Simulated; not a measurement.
**Ag(111) / 1 layer Ir(111) / Ag(111): resistance against film thickness**

Aim: what a thin film of another metal adds to the resistance, first Ag(111) / 1 layer Ir(111) / Ag(111).

Calculated with an electronic-structure code; plane-wave DFT, PBE, PAW files; ballistic transport by layer matching (Landauer), zero bias; PAW set soft_1, in the first sound run; inputs show where later runs differ.

## (1) Set-up

The cell holds 9 atoms: 8 Ag and 1 Ir. Cell: a = 2.889 Å, b = 2.889 Å, c = 20.830 Å, α = 90.0°, β = 90.0°, γ = 120.0°. It derives from Ag and Ir. Regions: lead, 8 atoms (8 Ag); films, 1 atom (1 Ir). The structure is stacked along c, and the current runs across the ab planes.

## (2) With 1 layer

The film is laid into the lead at the lead's in-plane lattice, and the cell closes on the lead's own image. The mesh across the current, 28×28, is finer than the density's, because channels open and close sharply across the zone. Energies from -1 to 1 eV in steps of 0.036 eV cover the slope of the Fermi function at 300 K, so the program can form a conductance.

The input, input.yaml:

```yaml
crystal:
  lattice:
    - [2.8893797293, 0.0, 0.0]
    - [-1.4446898646, 2.5022762467, 0.0]
    - [0.0, 0.0, 20.8303466097]
  atoms:
    - { symbol: Ag, position: [0.0, 0.0, 0.0566281664] }
    - { symbol: Ag, position: [0.3333333333, 0.6666666667, 0.1698844993] }
    - { symbol: Ag, position: [0.6666666667, 0.3333333333, 0.2831408322] }
    - { symbol: Ag, position: [0.0, 0.0, 0.3963971651] }
    - { symbol: Ir, position: [0.3333333333, 0.6666666667, 0.5] }
    - { symbol: Ag, position: [0.6666666667, 0.3333333333, 0.6036028349] }
    - { symbol: Ag, position: [0.0, 0.0, 0.7168591678] }
    - { symbol: Ag, position: [0.3333333333, 0.6666666667, 0.8301155007] }
    - { symbol: Ag, position: [0.6666666667, 0.3333333333, 0.9433718336] }
kpoints:
  mp_grid: { grid: [15, 15, 2] }
hamiltonian:
  xc: pbe
  pseudopotentials: { kind: paw, paw: { folder: soft_1 } }
scf:
  occupations: { method: fermi_dirac, width: 0.1 }
output:
  transmission: { leads: [[0, 1]], kmesh: [28, 28], e_range: [-1.0, 1.0], de: 0.036 }
  write_potential: true
  write_density: true
  volumetric_format: npy
  elf: true
```

On the command line:

```
> dft run input.yaml --threads 4 --pin off --max-ram 8192MiB --backend cpu --events-out ev --progress --plain --runs-dir out
```

Numbers of over 12 decimals in the logs are rounded to 6 here.

Log:

```text
Engine: dft, x86_64-unknown-linux-gnu
Pseudopotentials: kind: paw
Pseudopotential: Ag, paw, valence charge 19, recommended cutoff 420 eV (normal), soft_1/Ag.paw
Pseudopotential: Ir, paw, valence charge 17, recommended cutoff 420 eV (normal), soft_1/Ir.paw
Functional definition: PBE
  parameter kappa = 0.804
  parameter beta = 0.066725
  exchange = pbe_x(kappa = kappa, mu = beta*pi^2/3)
  correlation = pbe_c(beta = beta)
Crystal: 9 atoms, lattice volume = 150.604 Å³
Basis set: ecut = 420 eV, 2925 PW (Γ)
Bands: 102, of which v1, the nominal top of the filled ones, is band 85 counted from 1 (84 counted from 0)
Symmetry: 12 space group operations
Space group: P-3m1 (ITA 164), of the structure as read, at distance tolerance 5.3e-5 Å
k-points: 54 of 450
Non-local potential: Ag, projectors of the file, l = 0: 3, l = 1: 2, l = 2: 2, l = 3: 1
Non-local potential: Ir, projectors of the file, l = 0: 3, l = 1: 2, l = 2: 2, l = 3: 1
PAW form: soft (Blöchl's): semilocal exchange-correlation on the pseudo side does not see the compensation charge
PAW one-centre angular grid: Ag, 590 points (default); XC on 64 Gauss nodes
PAW one-centre angular grid: Ir, 590 points (default); XC on 64 Gauss nodes
Initial density: superposition of atomic densities (chi_scale 0.1, normalization cell, long waves of neutral atoms (reshape's long-wave potential 3.82 eV rms, cloud 2.86 Å wide))
Initial wavefunctions: pseudopotential atomic-orbital guess
Functional: x = pbe(κ = 0.804, μ = 0.219515), c = pbe(β = 0.066725)
SCF iter   1: F=—  HF=-72662.687691 eV  |F-HF|=—  |Δ(HF+E_count)|=         —  Δρ=6.65e-2  dr2=9.69e0  ethr=3.10e-3  ⟨swp⟩=4.9  Hψ=16938  notcnv=0  defer=158
preconditioner: auto → Kerker (q_TF=auto, 2.781 Å⁻¹)  [metal: Δε(μ)=0.009 eV  Ē_g=10.403 eV  σ=0.100 eV  W_gap=0.02  n_scr=60 (ndim 8)  ℏωp=29.8 eV  f_vac=0.000  D(μ)=3.65/eV (n_scr^D=12)]
SCF iter   2: F=—  HF=-72661.226703 eV  |F-HF|=—  |Δ(HF+E_count)|=    1.46e0  Δρ=3.09e-2  dr2=3.34e0  ethr=3.10e-3  ⟨swp⟩=3.0  Hψ=9269  notcnv=0  defer=431
SCF iter   3: F=—  HF=-72660.759066 eV  |F-HF|=—  |Δ(HF+E_count)|=   4.68e-1  Δρ=7.56e-3  dr2=7.93e-1  ethr=1.97e-3  ⟨swp⟩=2.2  Hψ=6495  notcnv=0  defer=431
SCF iter   4: F=—  HF=-72660.743585 eV  |F-HF|=—  |Δ(HF+E_count)|=   1.55e-2  Δρ=2.72e-3  dr2=1.43e-1  ethr=4.69e-4  ⟨swp⟩=1.0  Hψ=6374  notcnv=0  defer=431
SCF iter   5: F=—  HF=-72660.737922 eV  |F-HF|=—  |Δ(HF+E_count)|=   5.66e-3  Δρ=9.68e-4  dr2=2.47e-2  ethr=8.47e-5  ⟨swp⟩=1.0  Hψ=5071  notcnv=0  defer=431
SCF iter   6: F=—  HF=-72660.736784 eV  |F-HF|=—  |Δ(HF+E_count)|=   1.14e-3  Δρ=4.12e-4  dr2=9.88e-4  ethr=1.46e-5  ⟨swp⟩=1.0  Hψ=5071  notcnv=0  defer=431
SCF iter   7: F=—  HF=-72660.736813 eV  |F-HF|=—  |Δ(HF+E_count)|=   2.86e-5  Δρ=1.34e-4  dr2=3.68e-5  ethr=5.84e-7  ⟨swp⟩=1.3  Hψ=5098  notcnv=0  defer=431
SCF iter   8: F=—  HF=-72660.736807 eV  |F-HF|=—  |Δ(HF+E_count)|=   5.32e-6  Δρ=6.03e-5  dr2=1.01e-5  ethr=2.18e-8  ⟨swp⟩=2.1  Hψ=8566  notcnv=0  defer=431
SCF iter   9: F=—  HF=-72660.736806 eV  |F-HF|=—  |Δ(HF+E_count)|=   1.06e-6  Δρ=1.91e-5  dr2=2.88e-6  ethr=5.98e-9  ⟨swp⟩=2.1  Hψ=7942  notcnv=0  defer=431
SCF iter  10: F=—  HF=-72660.736806 eV  |F-HF|=—  |Δ(HF+E_count)|=   2.48e-7  Δρ=6.17e-6  dr2=4.71e-7  ethr=1.71e-9  ⟨swp⟩=1.2  Hψ=5086  notcnv=0  defer=431
SCF iter  11: F=-72660.736806 eV  HF=-72660.736806 eV  |F-HF|=8.50e-8  |Δ(HF+E_count)|=   4.53e-8  Δρ=3.12e-6  dr2=9.33e-8  ethr=5.92e-11  ⟨swp⟩=8.4  Hψ=18248  notcnv=0
SCF 1 converged in 11 iterations: F = -72660.736806 eV  dr2 = 9.33e-8
  greatest PAW one-centre occupation: 1.001 electrons in one spin orbital (limit 2), on the Ag atom at site 5 (counted from 0), in its partial waves of l = 0
transmission: 224 of 2240 steps passed
transmission: 448 of 2240 steps passed
[...]
transmission: 2240 of 2240 steps passed
SCF converged after 11 iterations
Free energy (F): -72660.736806 eV
Harris-Foulkes:  -72660.736806 eV  (|F-HF|=8.50e-8)
Internal energy: -72660.596466 eV  (E = F + TS)
E sigma→0 (E₀):  -72660.666636 eV
Entropy (-TS):   -0.140340 eV (-15.593 meV/atom)
Fermi energy:    17.966510 eV
--- Per-component energies (eV) ---
  E_band       = -1982.002205
  E_kinetic    = 4282.587831
  E_local      = -17813.493868  (includes V_loc(G=0)·N_el)
  E_nonlocal   = 443.368825
  E_hartree    = 8626.451975
  E_xc         = -1503.744848
  E_vxc        = -1868.784331  (∫ρ·V_xc dr)
  E_paw        = -40906.709803  (= ΣΔE_a)
  E_vpaw       = -4278.578533  (= ΣTr[D̂ρ^β])
  E_aug_tail   = 0.003261  (compensation charges beyond the density's cutoff)
  E_ewald      = -25789.059838
  E_smearing   = -0.140340  (= −TS)
  E_closure    = -0.000000  (closes the sum)
  Σ components = -72660.736806   (vs F -72660.736806, Δ=0.00e0)
--- Band table (eV; the first three rows and the last of 54) ---
  k-point 0: bands = [... 81 lower, 14.8943, 14.8943, 15.3417, 16.1056, 16.1056, 17.0482, 17.3317, 18.0220, ... 13 higher]
  k-point 1: bands = [... 81 lower, 14.8695, 14.8695, 15.9550, 16.1056, 16.1056, 16.1427, 17.8055, 18.0220, ... 13 higher]
  k-point 2: bands = [... 81 lower, 14.8886, 15.1802, 15.6737, 16.0135, 16.1934, 17.1159, 17.4278, 18.0088, ... 13 higher]
  k-point 53: bands = [... 81 lower, 21.1242, 21.1269, 21.1269, 21.3341, 21.3379, 21.3379, 21.6593, 22.1172, ... 13 higher]
--- Transmission ---
  basis      : 61 plane waves across, 28 finite elements along
  points     : 80, standing for a mesh of 28 x 28
  filling    : by the input's occupations and mesh, since the crystals that have channels conduct as metals do. If one of these is a semiconductor, that mesh has misplaced its level
  energies   : 56 from -1.000000 to 0.980000 eV about the Fermi level, 0.036000 eV apart; the leads are filled to 0.000000 eV, and channels, transmission and decay are at 0.008000 eV
  crystal 0  : Ag1, at the sites [0, 1], period 2.3592 Å, over 18.87 Å; its Hamiltonian steps by up to 8.3 meV
    offset         : up to 0.0000 Å between an atom of the period and one for which it stands
    filled         : 41.5 meV over the level at which it is neutral
    channels       : 7.844388e-1 a spin
    conductance    : 8.4440e14 S/m² at 300 K; may be off by some 0.0 % by where its bands' edges are placed, 3.5 % from the k-mesh, 0.1 % from the distance to neutral
    slowest decay  : 0.0454 /Å at (0.0714, 0.0000)
  junction   : crystal 0 to crystal 0, 0.70 to 19.17 Å
    transmission   : 6.145879e-1 a spin
    conductance    : 6.4192e14 S/m² at 300 K (6.6713e14 on every other point, 6.4435e14 on every other energy)
    error estimate : 0.4 % from the energy spacing and 0.0 % from band edges of the leads and from resonances (wavevectors taken as independent; lower de), 4.1 % from the k-mesh, 2.1 % from the steps of its leads' Hamiltonians or their offsets (lay more layers), 3.9 % from the distance to neutral
    resistance     : 3.7355e-4 Ω µm² beyond half of each lead's own
```

Run time: 58 s. Hardware: 4 threads of Intel Xeon Platinum 8375C at 2.90GHz (Ice Lake), shared host; peak memory 0.99 GiB; 3.6 min of CPU time.

Numbers from this step:

- free energy: -72660.7368 eV
- energy at zero smearing: -72660.6666 eV
- Fermi energy: 17.97 eV
- cell area: 7.230 Å²
- step of the lead's potential: 8.3 meV
- ballistic conductance of the lead: 8.44e14 S/m²
- estimated errors of the lead's conductance: 0, 3.5, 0.1 % (band edges, k-mesh, distance from neutral)
- lead conductance per cell: 0.7879 G₀
- conductance of the junction: 6.42e14 S/m²
- junction conductance per cell: 0.5990 G₀
- estimated errors of the junction's conductance: 0.4, 0, 4.1, 2.1, 3.9 % (energy step, band edges, k-mesh, leads' steps, distance from neutral)
- area resistance that the stack adds (contact term taken off, spin by spin): 0.3735 fΩ m²

Per spin. The transmission, zone mean by energy, zero at the Fermi level:

```tsv
energy (eV)	transmission, zone mean
-1.000	0.462
-0.964	0.473
-0.928	0.468
-0.856	0.461
-0.784	0.468
-0.712	0.454
-0.676	0.450
-0.604	0.449
-0.532	0.451
-0.460	0.470
-0.424	0.480
-0.388	0.466
-0.316	0.495
-0.244	0.506
-0.172	0.518
-0.100	0.545
-0.028	0.585
0.008	0.615
0.044	0.615
0.080	0.606
0.152	0.598
0.224	0.591
0.296	0.577
0.368	0.579
0.440	0.580
0.512	0.580
0.584	0.582
0.656	0.580
0.692	0.574
0.764	0.572
0.836	0.596
0.908	0.601
0.980	0.602
```

Per spin. Open channels, zone mean, lead against energy, zero at the Fermi level:

```tsv
energy (eV)	open channels, zone mean, lead
-1.000	0.690
-0.928	0.690
-0.856	0.690
-0.784	0.698
-0.712	0.698
-0.676	0.698
-0.604	0.736
-0.532	0.782
-0.460	0.800
-0.388	0.800
-0.316	0.792
-0.244	0.792
-0.172	0.792
-0.100	0.792
-0.028	0.784
0.008	0.784
0.080	0.815
0.152	0.861
0.224	0.846
0.296	0.846
0.368	0.846
0.440	0.838
0.512	0.838
0.584	0.838
0.656	0.838
0.692	0.838
0.764	0.823
0.836	0.830
0.908	0.876
0.980	0.869
```

Transmission over k1 and k2. At 0.0080 eV from the Fermi level.

Values, 12 rows by 16 columns, each cell a mean:
```
0.695 0.681 0.699 0.861 0.863 0.861 0.812 0.638 0.867 0.346 0.003 0.000 0.000 0.000 0.000 0.091
0.430 0.770 0.951 0.956 0.971 0.975 0.973 0.960 0.863 0.691 0.403 0.055 0.000 0.000 0.000 0.000
0.611 0.903 0.962 0.932 0.906 0.983 0.995 0.932 0.901 0.959 0.905 0.650 0.119 0.000 0.000 0.000
0.595 0.903 0.972 0.991 0.881 0.771 0.889 0.822 0.719 0.964 0.988 0.951 0.781 0.285 0.015 0.000
0.411 0.875 0.968 0.991 0.993 0.787 0.245 0.119 0.304 0.784 0.996 0.987 0.957 0.832 0.265 0.119
0.843 0.747 0.947 0.931 0.843 0.659 0.174 0.000 0.003 0.148 0.611 0.791 0.905 0.950 0.695 0.839
0.583 0.484 0.718 0.953 0.942 0.922 0.737 0.153 0.018 0.023 0.351 0.923 0.941 0.963 0.915 0.610
0.174 0.006 0.317 0.816 0.958 0.991 0.997 0.839 0.418 0.433 0.580 0.888 0.995 0.991 0.953 0.828
0.274 0.000 0.009 0.210 0.756 0.935 0.979 0.923 0.793 0.968 0.963 0.827 0.904 0.979 0.952 0.839
0.257 0.000 0.000 0.000 0.088 0.554 0.873 0.952 0.932 0.973 0.995 0.988 0.940 0.950 0.951 0.832
0.156 0.000 0.000 0.000 0.000 0.029 0.237 0.589 0.844 0.919 0.946 0.946 0.944 0.944 0.778 0.596
0.732 0.206 0.125 0.201 0.208 0.184 0.125 0.706 0.885 0.496 0.583 0.668 0.675 0.642 0.370 0.831
```
Columns: k1 (b1) from -0.5 to 0.464; rows upwards: k2 (b2) from -0.5 to 0.464.

Open channels over k1 and k2. At 0.0080 eV from the Fermi level.

Values, 12 rows by 16 columns, each cell a mean:
```
1.00 1.00 1.00 1.00 1.00 1.00 1.00 1.00 1.00 0.76 0.04 0.00 0.00 0.00 0.00 0.24
1.00 1.00 1.00 1.00 1.00 1.00 1.00 1.00 1.00 1.00 0.73 0.12 0.00 0.00 0.00 0.00
1.00 1.00 1.00 1.00 1.00 1.00 1.00 1.00 1.00 1.00 1.00 0.92 0.24 0.00 0.00 0.00
1.00 1.00 1.00 1.00 1.00 1.00 1.00 1.00 1.00 1.00 1.00 1.00 1.00 0.51 0.04 0.00
1.00 1.00 1.00 1.00 1.00 1.00 0.96 0.71 0.84 1.00 1.00 1.00 1.00 1.00 0.73 0.29
1.00 1.00 1.00 1.00 1.00 1.00 0.86 0.00 0.06 0.63 1.00 1.00 1.00 1.00 1.00 1.00
0.94 0.90 1.00 1.00 1.00 1.00 1.00 0.76 0.14 0.39 1.00 1.00 1.00 1.00 1.00 1.00
0.57 0.08 0.63 1.00 1.00 1.00 1.00 1.00 1.00 1.00 1.00 1.00 1.00 1.00 1.00 1.00
0.57 0.00 0.02 0.39 1.00 1.00 1.00 1.00 1.00 1.00 1.00 1.00 1.00 1.00 1.00 1.00
0.57 0.00 0.00 0.00 0.18 0.84 1.00 1.00 1.00 1.00 1.00 1.00 1.00 1.00 1.00 1.00
0.57 0.00 0.00 0.00 0.00 0.08 0.63 1.00 1.00 1.00 1.00 1.00 1.00 1.00 1.00 1.00
0.94 0.49 0.43 0.43 0.43 0.43 0.51 1.00 1.00 1.00 1.00 1.00 1.00 1.00 1.00 1.00
```
Columns: k1 (b1) from -0.5 to 0.464; rows upwards: k2 (b2) from -0.5 to 0.464.

Electrostatic potential energy in the ca plane at fractional y = 0.667, with atoms of Ag and Ir within 0.2 Å of it. With pseudopotentials it is smooth inside the atoms' cores, unlike the true potential.

Values in eV, 5 rows by 16 columns, each cell a mean:
```
  5  19  17  19   3  11  10   5  18  17  16   1  16   3  12  19
 11  16   6  17  10  15  14  10  13   4  16   8  18   9  15  13
 19   6  -6  10  19  20  20  18  -8 -32  12  19  20  19  19  -1
 19   4   0   8  19  20  20  19 -12 -34  10  20  21  20  19  -2
 14  13  -3  15  14  17  17  14   7 -11  16  13  19  14  17   7
```
Columns run along c (16.0 Å, from fractional 0.06 to 0.83 of the cell; values clipped at the 3rd and 97th percentile), rows up along a (2.9 Å). Atoms in or near the plane, at fractional coordinates: Ag at (0.17, 0.33), Ir at (0.50, 0.33), Ag at (0.83, 0.33).

Valence density in the ca plane at fractional y = 0.667, with atoms of Ag and Ir within 0.2 Å of it. It is the smooth field of the valence electrons, not physical close to the nuclei.

Values in e/Å³, 5 rows by 16 columns, each cell a mean:
```
 1  0  0  0  1  1  1  1  0  0  0  1  0  1  0  0
 1  0  1  0  1  0  0  1  0  1  0  1  0  1  0  0
 0  1 10  1  0  0  0  0  2  6  1  0  0  0  0  4
 0  2 14  1  0  0  0  0  3  7  1  0  0  0  0  6
 0  0  2  0  0  0  0  0  1  2  0  0  0  0  0  1
```
Columns run along c (16.0 Å, from fractional 0.06 to 0.83 of the cell), rows up along a (2.9 Å). Atoms in or near the plane, at fractional coordinates: Ag at (0.17, 0.33), Ir at (0.50, 0.33), Ag at (0.83, 0.33).

ELF in the ca plane at fractional y = 0.667, with atoms of Ag and Ir within 0.2 Å of it. It is the smooth field of the valence electrons, not physical close to the nuclei.

Ten even steps from '0' (0.15) to '9' (0.77), each cell a mean:
```
31000000000122100023200122210023200012210000
32000000000123100023200122210023200013210000
11000122000011000011101233321011100001100002
00001455300000000000012366642100000000000024
00003697410000000000012565652100000000000147
00003697410000000000012564652100000000000147
00002465300000000000012466642100000000000035
10000122100011000011101233321011100001100012
```
Columns run along c (16.0 Å, from fractional 0.06 to 0.83 of the cell), rows up along a (2.9 Å). Atoms in or near the plane, at fractional coordinates: Ag at (0.17, 0.33), Ir at (0.50, 0.33), Ag at (0.83, 0.33).

The lead's potential steps by 8.3 meV from period to period, small in itself. The program estimates the junction's conductance to 4.1 % from the k-mesh, 3.9 % from the leads' distance from neutral and 2.1 % from their steps.

By hand: 1/G − 1/G_lead = 1/0.6419 − 1/0.8444 = 0.374 fΩ m² with G in 10¹⁵ S/m².

## (3) With 3 layers, k-mesh 15×15×1, film layers 3

The stack now holds 3 film layers; the k-mesh follows the cell, and the energies span -0.27 to 0.27 eV.

System of this step: Ag(111) / 3 layers Ir(111) / Ag(111). The cell holds 12 atoms: 9 Ag and 3 Ir. Its edges and angles: a = 2.889 Å, b = 2.889 Å, c = 27.104 Å, α = 90.0°, β = 90.0°, γ = 120.0°. It derives from Ag and Ir. Regions: lead, 9 atoms (9 Ag); films, 3 atoms (3 Ir). The structure is stacked along c, and the current runs across the ab planes.

The input, input.yaml:

```yaml
crystal:
  lattice:
    - [2.8893797293, 0.0, 0.0]
    - [-1.4446898646, 2.5022762467, 0.0]
    - [0.0, 0.0, 27.1035097796]
  atoms:
    - { symbol: Ag, position: [0.0, 0.0, 0.0435214607] }
    - { symbol: Ag, position: [0.3333333333, 0.6666666667, 0.130564382] }
    - { symbol: Ag, position: [0.6666666667, 0.3333333333, 0.2176073034] }
    - { symbol: Ag, position: [0.0, 0.0, 0.3046502247] }
    - { symbol: Ir, position: [0.3333333333, 0.6666666667, 0.38427397] }
    - { symbol: Ir, position: [0.6666666667, 0.3333333333, 0.4564785393] }
    - { symbol: Ir, position: [0.0, 0.0, 0.5286831086] }
    - { symbol: Ag, position: [0.3333333333, 0.6666666667, 0.6083068539] }
    - { symbol: Ag, position: [0.6666666667, 0.3333333333, 0.6953497753] }
    - { symbol: Ag, position: [0.0, 0.0, 0.7823926966] }
    - { symbol: Ag, position: [0.3333333333, 0.6666666667, 0.869435618] }
    - { symbol: Ag, position: [0.6666666667, 0.3333333333, 0.9564785393] }
kpoints:
  mp_grid: { grid: [15, 15, 1] }
hamiltonian:
  xc: pbe
  pseudopotentials: { kind: paw, paw: { folder: soft_1 } }
scf:
  occupations: { method: fermi_dirac, width: 0.1 }
output:
  transmission:
    leads: [[0, 1]]
    kmesh: [28, 28]
    e_range: [-0.27, 0.27]
    de: 0.036
  write_potential: true
  write_density: true
  volumetric_format: npy
```

Log:

```text
[...]
Crystal: 12 atoms, lattice volume = 195.959 Å³
Basis set: ecut = 420 eV, 3823 PW (Γ)
Bands: 134, of which v1, the nominal top of the filled ones, is band 111 counted from 1 (110 counted from 0)
Symmetry: 12 space group operations
[...]
k-points: 27 of 225
[...]
--- Transmission ---
  basis      : 61 plane waves across, 38 finite elements along
  points     : 80, standing for a mesh of 28 x 28
[...]
filled         : 34.7 meV over the level at which it is neutral
    channels       : 7.844388e-1 a spin
[...]
slowest decay  : 0.0470 /Å at (0.0714, 0.0000)
  junction   : crystal 0 to crystal 0, -0.70 to 24.05 Å
    transmission   : 5.735762e-1 a spin
[...]
resistance     : 4.1609e-4 Ω µm² beyond half of each lead's own
[key lines of the parts left out:]
SCF converged after 12 iterations
Free energy (F): -104124.298933 eV
Fermi energy:    19.065567 eV
```

Elapsed: 29 s, on 4 threads; peak memory 1.1 GiB.

Numbers from this step:

```yaml
free_energy: -104124.2989 eV
energy_at_zero_smearing: -104124.1912 eV
fermi_energy: 19.07 eV
step_of_the_lead_s_potential: 6.4 meV
estimated_errors_of_the_lead_s_conductance: 0, 3.6, 0 % (band edges, k-mesh, distance from neutral)
lead_conductance_per_cell: 0.7873 G₀
conductance_of_the_junction: 6.24e14 S/m²
junction_conductance_per_cell: 0.5827 G₀
estimated_errors_of_the_junction_s_conductance: 0, 0, 6.8, 2.5, 1.6 % (energy step, band edges, k-mesh, leads' steps, distance from neutral)
area_resistance_that_the_stack_adds_contact_term_taken_off_spin_by_spin: 0.4161 fΩ m²
```

Per spin. Transmission, zone mean against energy, zero at the Fermi level:

```tsv
energy (eV)	transmission, zone mean
-0.270	0.551
-0.234	0.568
-0.198	0.581
-0.162	0.587
-0.126	0.588
-0.090	0.585
-0.054	0.609
-0.018	0.595
0.018	0.574
0.054	0.554
0.090	0.560
0.126	0.577
0.162	0.583
0.198	0.594
0.234	0.576
0.270	0.562
```

The conductance of the junction is 6.2e14 S/m², 2.7 % under the 6.4e14 S/m² of the last finished run, within the error estimates, leads' steps apart, of 4.1 and 6.8 %.

(Part 1 of 2 ends here.)

[Logs are printed without paths, hosts, clocks, repeated set-up lines and the standing remarks that a program may print on its own settings, such as how far it seeks lower states.]

[Hosts, paths, dates, database ids (printed as entryN), source tags and the programs' standing remarks are cut or masked in the printed files.]
